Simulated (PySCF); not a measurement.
Gas-phase reaction: 2 SiH4 + C3H4 (allene) ⇌ 2 H2CSiH2 + CH4

Energies from PySCF (xtb for GFN2), thermal terms from the rigid-rotor harmonic-oscillator model, ideal gas at 1 bar. † marks an energy on the PBE0/def2-TZVP geometry and frequencies; other levels use their own. All species are closed-shell singlets. H2CSiH2: computed as isolated molecules; such fragments, hydroxides, amides, oligomers or adducts are transient or little studied in the gas. The harmonic model lacks anharmonicity and excited electronic states, which grow with temperature; levels with a mode under 35 cm⁻¹ are left out.

```csv
level,"ΔE electronic, kJ","ΔH°(298 K), kJ","ΔS°(298 K), J/K","ΔG°(1600 K), kJ"
BLYP/def2-TZVP†,53,74,24,36
GFN2-xTB,149,171,30,127
HF/def2-TZVP†,108,129,24,91
M06-2X/def2-TZVP†,52,73,24,35
PBE/def2-SVP,51,71,26,31
PBE0/def2-TZVP,47,68,24,30
LDA/def2-TZVP†,31,52,24,14
```
ΔH° is lowest at LDA/def2-TZVP† and highest at GFN2-xTB. No reference value is set beside these.
